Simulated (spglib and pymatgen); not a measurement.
```cif
data_Co2Pr4Sn8
_chemical_formula_sum 'Pr4 Co2 Sn8'
_space_group_name_H-M_alt 'Amm2'
_space_group_IT_number 38
_space_group_name_Hall 'A 2 -2'
_cell_length_a 4.51582
_cell_length_b 4.54973
_cell_length_c 17.30385
_cell_angle_alpha 90.000
_cell_angle_beta 90.000
_cell_angle_gamma 90.000
loop_
_atom_site_label
_atom_site_type_symbol
_atom_site_symmetry_multiplicity
_atom_site_Wyckoff_symbol
_atom_site_fract_x
_atom_site_fract_y
_atom_site_fract_z
_atom_site_occupancy
Pr1 Pr 2 b 0.50000 0.50000 0.39875 1
Pr2 Pr 2 a 0.00000 0.00000 0.10832 1
Co1 Co 2 b 0.50000 0.50000 0.19622 1
Sn1 Sn 2 b 0.50000 0.50000 0.05352 1
Sn2 Sn 2 a 0.00000 0.00000 0.44298 1
Sn3 Sn 2 b 0.50000 0.50000 0.75976 1
Sn4 Sn 2 a 0.00000 0.00000 0.75883 1
```

Q: Describe the stacking of atomic layers parallel to (001) and the surface mesh of an ideal cut.

A: Surface mesh 4.516 Å × 4.550 Å, angle 90.0°, area 20.55 Å². The stacking repeats (up to a lateral shift) every 8.652 Å. Layers (atoms within 0.1 Å grouped), per mesh:

```json
[
 {"layer": "1", "height (Å)": "0.00", "atoms": "Pr", "gap to next (Å)": "0.77"},
 {"layer": "2", "height (Å)": "0.77", "atoms": "Sn", "gap to next (Å)": "1.91"},
 {"layer": "3", "height (Å)": "2.68", "atoms": "Sn", "gap to next (Å)": "0.95"},
 {"layer": "4", "height (Å)": "3.63", "atoms": "Pr", "gap to next (Å)": "1.52"},
 {"layer": "5", "height (Å)": "5.15", "atoms": "Co", "gap to next (Å)": "1.09"},
 {"layer": "6", "height (Å)": "6.24", "atoms": "Sn2", "gap to next (Å)": "2.41"}
]
```

The structure is the DFT-relaxed one (GGA, GGA+U or r2SCAN) of Materials Project entry mp-1219962. (spglib and pymatgen; tolerance 0.01 Å.)
